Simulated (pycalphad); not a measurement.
An equivalent pycalphad script:

```python
from pycalphad import Database, equilibrium, calculate, variables as v
import numpy as np
db = Database('COST507.tdb')
comps = ['MG', 'CU', 'AL', 'VA']
phases = ['ALCU_DELTA', 'ALCU_EPSILON', 'ALCU_ETA', 'ALCU_PRIME', 'ALCU_THETA', 'ALCU_ZETA', 'ALMG_BETA', 'ALMG_EPS', 'ALMG_GAMMA', 'BCC_A2', 'CUMG2', 'FCC_A1', 'GAMMA_D83', 'GAMMA_H', 'HCP_A3', 'LAVES_C15', 'LAVES_C36', 'LIQUID', 'QPHASE', 'SPHASE', 'TAU', 'VPHASE']
eq = equilibrium(db, comps, phases, {v.X('CU'): 0.0244, v.X('AL'): 0.0406, v.T: np.arange(1050, 349, -20), v.P: 101325, v.N: 1}, output=['HM', 'SM'])
```

Computed with pycalphad from the COST 507 light-alloy database (1999), at 1 atm. The database dates from 1999; later assessments differ in places, in temperatures and in the compounds included. Amounts are mole fractions of atoms. Kinetics are ignored, which matters at the lower temperatures.

Results at three of the temperatures:

```
T = 1010.00 K, P = 101325 Pa, N = 1 mol of atoms
G = -50619 J/mol, H = 28169 J/mol, S = 78.01 J/(mol K)  (SER reference)
chemical potentials (J/mol): Mg -48387, Cu -100169, Al -72255
phase             fraction      x(Mg)      x(Cu)      x(Al)
LIQUID              1.0000     0.9350     0.0244     0.0406
```

```
T = 990.00 K, P = 101325 Pa, N = 1 mol of atoms
G = -49066 J/mol, H = 27488 J/mol, S = 77.33 J/(mol K)  (SER reference)
chemical potentials (J/mol): Mg -46857, Cu -98140, Al -70448
phase             fraction      x(Mg)      x(Cu)      x(Al)
LIQUID              1.0000     0.9350     0.0244     0.0406
```

```
T = 350.00 K, P = 101325 Pa, N = 1 mol of atoms
G = -13019 J/mol, H = -220 J/mol, S = 36.57 J/(mol K)  (SER reference)
chemical potentials (J/mol): Mg -11544, Cu -52611, Al -23198
phase             fraction      x(Mg)      x(Cu)      x(Al)
HCP_A3              0.8998     0.9995   3.93e-10   0.000517
QPHASE              0.0547     0.3750     0.1875     0.4375
LAVES_C36           0.0455     0.3333     0.3108     0.3559
```

Changes of the phase set, refined by bisection:

| T (K) | phases above | phases below |
|---|---|---|
| 882.1 | LIQUID | HCP_A3 + LIQUID |
| 798.0 | HCP_A3 + LIQUID | HCP_A3 + LAVES_C15 + LIQUID |
| 791.4 | HCP_A3 + LAVES_C15 + LIQUID | HCP_A3 + LAVES_C15 |
| 726.8 | HCP_A3 + LAVES_C15 | HCP_A3 + LAVES_C15 + LAVES_C36 |
| 708.2 | HCP_A3 + LAVES_C15 + LAVES_C36 | HCP_A3 + LAVES_C36 |
| 540.6 | HCP_A3 + LAVES_C36 | HCP_A3 + LAVES_C36 + QPHASE |

Database names, with the compositions (at.%) that they take in these runs: LAVES_C15: Cu 37 Mg 33 Al 29; LAVES_C36: Al 33-36 Mg 33 Cu 30-33; QPHASE: Al 44 Mg 38 Cu 19. HCP_A3 is hcp.
